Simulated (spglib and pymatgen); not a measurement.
**Nb2FeB2 structure problem**

Space group P4/mbm (No. 127); a = b = 5.7565 Å, c = 3.4040 Å, α = β = γ = 90.00°

| atom | site | symmetry | x | y | z |
|---|---|---|---|---|---|
| Nb | 4h | m.2m | 0.1797 | 0.3203 | 0.5000 |
| Fe | 2a | 4/m.. | 0.0000 | 0.0000 | 0.0000 |
| B | 4g | m.2m | 0.3853 | 0.1147 | 0.0000 |

**Question.** Which lines does a powder of this crystal give with Cu Kα radiation (λ = 1.54184 Å)?

**Answer.** Simulated powder pattern, Cu Kα, λ = 1.54184 Å (kinematic, ideal powder, no thermal factors, no anomalous dispersion; the 30 strongest lines at most, above 1 %, up to 2θ = 90°):

```
2θ (°)  I/Imax (%)    hkl
------  ----------  -----
21.83          1.6  (110)
26.18           33  (001)
31.07           12  (200)
34.34           36  (111)
34.85           72  (210)
41.07          100  (201)
44.10          100  (211)
44.52           22  (220)
50.11           34  (310)
53.87           23  (002)
57.75          2.4  (320)
63.50          3.2  (202)
65.77           22  (212)
67.03           20  (410)
69.25          5.0  (330)
71.13          3.7  (401)
72.38          9.5  (222)
73.28           29  (411)
73.59          3.1  (420)
75.42           26  (331)
76.65           18  (312)
82.91          1.7  (322)
85.60          1.4  (003)
89.71          2.1  (113)
89.96          1.5  (431)
```

Structure: Materials Project mp-1086660, relaxed with DFT. Worked out with spglib and pymatgen to 0.01 Å.
